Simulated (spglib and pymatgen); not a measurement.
Space group I4/mmm (No. 139); a = 6.297 Å, b = 6.297 Å, c = 9.341 Å, α = 90.00°, β = 90.00°, γ = 90.00°

```json
[
 {"atom": "K", "site": "2b", "symmetry": "4/mmm", "x": "0.0000", "y": "0.0000", "z": "0.5000"},
 {"atom": "Rb", "site": "4d", "symmetry": "-4m2", "x": "0.0000", "y": "0.5000", "z": "0.2500"},
 {"atom": "Mn", "site": "2a", "symmetry": "4/mmm", "x": "0.0000", "y": "0.0000", "z": "0.0000"},
 {"atom": "F", "site": "8h", "symmetry": "m.2m", "x": "0.2145", "y": "0.2145", "z": "0.0000"},
 {"atom": "F", "site": "4e", "symmetry": "4mm", "x": "0.0000", "y": "0.0000", "z": "0.2264"}
]
```

### Question
Expand the sites to the full conventional cell.

### Answer
20 atoms, in fractional coordinates:

```json
[
 {"atom": "K", "x": "0.0000", "y": "0.0000", "z": "0.5000"},
 {"atom": "K", "x": "0.5000", "y": "0.5000", "z": "0.0000"},
 {"atom": "Rb", "x": "0.0000", "y": "0.5000", "z": "0.2500"},
 {"atom": "Rb", "x": "0.0000", "y": "0.5000", "z": "0.7500"},
 {"atom": "Rb", "x": "0.5000", "y": "0.0000", "z": "0.2500"},
 {"atom": "Rb", "x": "0.5000", "y": "0.0000", "z": "0.7500"},
 {"atom": "Mn", "x": "0.0000", "y": "0.0000", "z": "0.0000"},
 {"atom": "Mn", "x": "0.5000", "y": "0.5000", "z": "0.5000"},
 {"atom": "F", "x": "0.2145", "y": "0.2145", "z": "0.0000"},
 {"atom": "F", "x": "0.2145", "y": "0.7855", "z": "0.0000"},
 {"atom": "F", "x": "0.2855", "y": "0.2855", "z": "0.5000"},
 {"atom": "F", "x": "0.2855", "y": "0.7145", "z": "0.5000"},
 {"atom": "F", "x": "0.7145", "y": "0.2855", "z": "0.5000"},
 {"atom": "F", "x": "0.7145", "y": "0.7145", "z": "0.5000"},
 {"atom": "F", "x": "0.7855", "y": "0.2145", "z": "0.0000"},
 {"atom": "F", "x": "0.7855", "y": "0.7855", "z": "0.0000"},
 {"atom": "F", "x": "0.0000", "y": "0.0000", "z": "0.2264"},
 {"atom": "F", "x": "0.0000", "y": "0.0000", "z": "0.7736"},
 {"atom": "F", "x": "0.5000", "y": "0.5000", "z": "0.2736"},
 {"atom": "F", "x": "0.5000", "y": "0.5000", "z": "0.7264"}
]
```

Structure: Materials Project mp-1205717, relaxed with DFT. By spglib and pymatgen, symprec 0.01 Å.
